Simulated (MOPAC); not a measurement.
Input for MOPAC: PM7 on C3H6O (SMILES C=COC).

```
PM7 1SCF PRECISE CHARGE=0 THREADS=1
C3H6O

C      1.37272823 1     0.48169424 1    -0.11584659 1
C      0.81130442 1    -0.72509281 1    -0.13949094 1
O     -0.49810019 1    -1.03947399 1    -0.01879971 1
C     -1.40380728 1     0.03866060 1     0.15590520 1
H      0.81550398 1     1.39783591 1     0.00923143 1
H      2.44373612 1     0.55950666 1    -0.22717104 1
H      1.39719577 1    -1.62702551 1    -0.26703893 1
H     -2.39415267 1    -0.40298799 1     0.23280588 1
H     -1.17582607 1     0.59619930 1     1.06899123 1
H     -1.36858230 1     0.72068357 1    -0.69858653 1
```

Output:

```
*******************************************************************************
 **                                                                           **
 **                              MOPAC v23.2.5                                **
 **                                                                           **
 *******************************************************************************
 ** MOPAC's Digital Object Identifier: https://doi.org/10.5281/zenodo.6511958 **
 **                                                                           **
 ** Please cite the open-source release paper for use of this MOPAC version:  **
 ** J. E. Moussa and J. J. P. Stewart (2026)                                  **
 ** MOPAC: An open-source semiempirical molecular orbital program             **
 ** J. Open Source Softw., 11(119), 8025, https://doi.org/10.21105/joss.08025 **
 *******************************************************************************

                              PM7 CALCULATION RESULTS

 *******************************************************************************
 *  PM7        - The PM7 Hamiltonian to be used
 *
 *
 *
 *                 CHARGE ON SYSTEM = 0
 *
 *
 *
 *  PRECISE    - TIGHTER CRITERIA TO BE USED
 *  1SCF       - DO 1 SCF AND THEN STOP
 *  THREADS=1  - MULTI-THREADING NOT USED
 *  T=         - A TIME OF 172800.0 SECONDS REQUESTED
 *  DUMP=N     - RESTART FILE WRITTEN EVERY 7200.0 SECONDS REQUESTED
 *******************************************************************************
PM7 1SCF PRECISE CHARGE=0 THREADS=1
 C3H6O

   ATOM   CHEMICAL          X               Y               Z
  NUMBER   SYMBOL      (ANGSTROMS)     (ANGSTROMS)     (ANGSTROMS)

     1       C          1.37272823  *   0.48169424  *  -0.11584659  *
     2       C          0.81130442  *  -0.72509281  *  -0.13949094  *
     3       O         -0.49810019  *  -1.03947399  *  -0.01879971  *
     4       C         -1.40380728  *   0.03866060  *   0.15590520  *
     5       H          0.81550398  *   1.39783591  *   0.00923143  *
     6       H          2.44373612  *   0.55950666  *  -0.22717104  *
     7       H          1.39719577  *  -1.62702551  *  -0.26703893  *
     8       H         -2.39415267  *  -0.40298799  *   0.23280588  *
     9       H         -1.17582607  *   0.59619930  *   1.06899123  *
    10       H         -1.36858230  *   0.72068357  *  -0.69858653  *



          CARTESIAN COORDINATES

    NO.       ATOM           X           Y           Z

     1         C          1.3727      0.4817     -0.1158
     2         C          0.8113     -0.7251     -0.1395
     3         O         -0.4981     -1.0395     -0.0188
     4         C         -1.4038      0.0387      0.1559
     5         H          0.8155      1.3978      0.0092
     6         H          2.4437      0.5595     -0.2272
     7         H          1.3972     -1.6270     -0.2670
     8         H         -2.3942     -0.4030      0.2328
     9         H         -1.1758      0.5962      1.0690
    10         H         -1.3686      0.7207     -0.6986

 General Reference for PM7:
 "Optimization of Parameters for Semiempirical Methods VI: More Modifications to the
 NDDO Approximations and Re-optimization of Parameters", J. J. P. Stewart, J. Mol. Mod., 1:32, 19 (2013)
 https://link.springer.com/article/10.1007/s00894-012-1667-x

           Empirical Formula: C3 H6 O  =    10 atoms



      MOLECULAR POINT GROUP   :   Cs


      RHF CALCULATION, NO. OF DOUBLY OCCUPIED LEVELS = 12


 -------------------------------------------------------------------------------
 PM7 1SCF PRECISE CHARGE=0 THREADS=1
 C3H6O



     1SCF WAS SPECIFIED, SO BFGS WAS NOT USED
     SCF FIELD WAS ACHIEVED


                              PM7 CALCULATION
                                                       MOPAC v23.2.5 Linux




          FINAL HEAT OF FORMATION =        -27.00669 KCAL/MOL =    -112.99598 KJ/MOL


          COSMO AREA              =        101.52 SQUARE ANGSTROMS
          COSMO VOLUME            =         85.64 CUBIC ANGSTROMS

          IONIZATION POTENTIAL    =          9.490220 EV
          HOMO LUMO ENERGIES (EV) =         -9.490  1.164
          NO. OF FILLED LEVELS    =         12
          MOLECULAR WEIGHT        =         58.0798         POINT GROUP:  Cs

          MOLECULAR DIMENSIONS (Angstroms)

            Atom       Atom       Distance
            H     8    H     6     4.95410
            H     7    H     5     3.09264
            H    10    H     9     1.78241


          SCF CALCULATIONS        =          1





   ATOM   CHEMICAL          X               Y               Z
  NUMBER   SYMBOL      (ANGSTROMS)     (ANGSTROMS)     (ANGSTROMS)

     1       C          1.37272823  *   0.48169424  *  -0.11584659  *
     2       C          0.81130442  *  -0.72509281  *  -0.13949094  *
     3       O         -0.49810019  *  -1.03947399  *  -0.01879971  *
     4       C         -1.40380728  *   0.03866060  *   0.15590520  *
     5       H          0.81550398  *   1.39783591  *   0.00923143  *
     6       H          2.44373612  *   0.55950666  *  -0.22717104  *
     7       H          1.39719577  *  -1.62702551  *  -0.26703893  *
     8       H         -2.39415267  *  -0.40298799  *   0.23280588  *
     9       H         -1.17582607  *   0.59619930  *   1.06899123  *
    10       H         -1.36858230  *   0.72068357  *  -0.69858653  *

                             CARTESIAN COORDINATES

   1    C        1.372728230     0.481694240    -0.115846590
   2    C        0.811304420    -0.725092810    -0.139490940
   3    O       -0.498100190    -1.039473990    -0.018799710
   4    C       -1.403807280     0.038660600     0.155905200
   5    H        0.815503980     1.397835910     0.009231430
   6    H        2.443736120     0.559506660    -0.227171040
   7    H        1.397195770    -1.627025510    -0.267038930
   8    H       -2.394152670    -0.402987990     0.232805880
   9    H       -1.175826070     0.596199300     1.068991230
  10    H       -1.368582300     0.720683570    -0.698586530


           Empirical Formula: C3 H6 O  =    10 atoms



      MOLECULAR POINT GROUP   :   Cs


                  EIGENVALUES
 -30.62562 -26.40028 -25.00011 -20.01189 -17.41913 -16.23564 -15.73907 -13.98737
 -12.82113 -12.45951 -12.33045  -9.49022   1.16410   1.96335   4.38496   5.30441
   5.31200   5.50166   5.66615   6.03872   6.37217   6.81107


              NET ATOMIC CHARGES AND DIPOLE CONTRIBUTIONS

  ATOM NO.   TYPE          CHARGE      No. of ELECS.   s-Pop       p-Pop
    1          C          -0.495362        4.4954     1.08460     3.41076
    2          C           0.122810        3.8772     1.10828     2.76891
    3          O          -0.313189        6.3132     1.86290     4.45029
    4          C          -0.205023        4.2050     1.07996     3.12507
    5          H           0.160099        0.8399     0.83990
    6          H           0.163165        0.8368     0.83684
    7          H           0.153347        0.8467     0.84665
    8          H           0.148102        0.8519     0.85190
    9          H           0.133027        0.8670     0.86697
   10          H           0.133024        0.8670     0.86698
 DIPOLE           X         Y         Z       TOTAL
 POINT-CHG.    -0.413     0.822     0.103     0.925
 HYBRID        -0.125    -0.089     0.007     0.153
 SUM           -0.538     0.732     0.110     0.916


          ATOMIC ORBITAL ELECTRON POPULATIONS

     Atom    s        px        py        pz
    1  C   1.08460   1.13841   1.07080   1.20156
    2  C   1.10828   0.81674   1.03834   0.91383
    3  O   1.86290   1.23218   1.35475   1.86337
    4  C   1.07996   0.99534   0.98390   1.14582
    5  H   0.83990
    6  H   0.83684
    7  H   0.84665
    8  H   0.85190
    9  H   0.86697
   10  H   0.86698

 **********************
 *                    *
 * JOB ENDED NORMALLY *
 *                    *
 **********************




 == MOPAC DONE ==
```

The run finished.

Cost: about 0.020 core-seconds (a rough figure).
